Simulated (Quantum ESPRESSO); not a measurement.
K$_{2}$AlTlF$_{6}$ (changed cell): field gradients at the nuclei

```yaml
crystal:
  lattice:
    - [0.00000, 4.52094, 4.38666]
    - [4.52094, 0.00000, 4.38666]
    - [4.52094, 4.52094, 0.00000]
  atoms:
    - { symbol: K, position: [0.75000, 0.75000, 0.75000] }
    - { symbol: K, position: [0.25000, 0.25000, 0.25000] }
    - { symbol: Al, position: [0.00000, 0.00000, 0.00000] }
    - { symbol: Tl, position: [0.50000, 0.50000, 0.50000] }
    - { symbol: F, position: [0.79592, 0.20408, 0.20408] }
    - { symbol: F, position: [0.20408, 0.79592, 0.79592] }
    - { symbol: F, position: [0.20408, 0.79592, 0.20408] }
    - { symbol: F, position: [0.79592, 0.20408, 0.79592] }
    - { symbol: F, position: [0.20740, 0.20740, 0.79260] }
    - { symbol: F, position: [0.79260, 0.79260, 0.20740] }
```
The cell was made here from a computed Materials Project entry: strained by -2 % along the cube axis and by +1 % across it, atoms relaxed (PBE without dispersion, pw.x of a modified build of Quantum ESPRESSO, symmetry kept). The parent is K2AlTlF6 in Fm-3m; whether this form has been observed was not checked. Stability against distortions was not tested.

Computed: field gradients by a PBE PAW density (pw.x of Quantum ESPRESSO, JTH datasets) with the all-electron reconstruction of Petrilli and co-workers, 22.5 Ha, k-mesh 5×5×5 through Γ.

| site | site symmetry | Vzz (10²¹ V/m²) | η_Q | ∣C_Q∣ (MHz) |
|---|---|---|---|---|
| K (atoms 1, 2) | -4m2 | under 0.2 | – | under 0.27 (³⁹K) |
| Al (atom 3) | 4/mmm | -0.48 | 0.00 | 1.71 (²⁷Al) |
| Tl (atom 4) | 4/mmm | -4.22 | 0.00 | – |
| F1 (atoms 5, 6, 7, 8) | m2m | 6.46 | 0.05 | – |
| F2 (atoms 9, 10) | 4mm | 6.45 | 0.00 | – |

Quadrupole moments taken as inputs (sizes, barn, from the tables of PySCF and pymatgen): ³⁹K 0.0585, ²⁷Al 0.1466.

Principal values are ordered |Vxx| ≤ |Vyy| ≤ |Vzz|, η = (Vxx − Vyy)/Vzz, and C_Q = eQVzz/h is given by its size. Cores are frozen. Against all-electron runs on small test molecules, this scheme's |Vzz| missed by −7 % on Al, −6 to +4 % (−29 % in KF) on F. Tl had no test against all-electron runs. Spin–orbit coupling is left out, a limit on Tl. The structure is static (0 K, no zero-point motion).
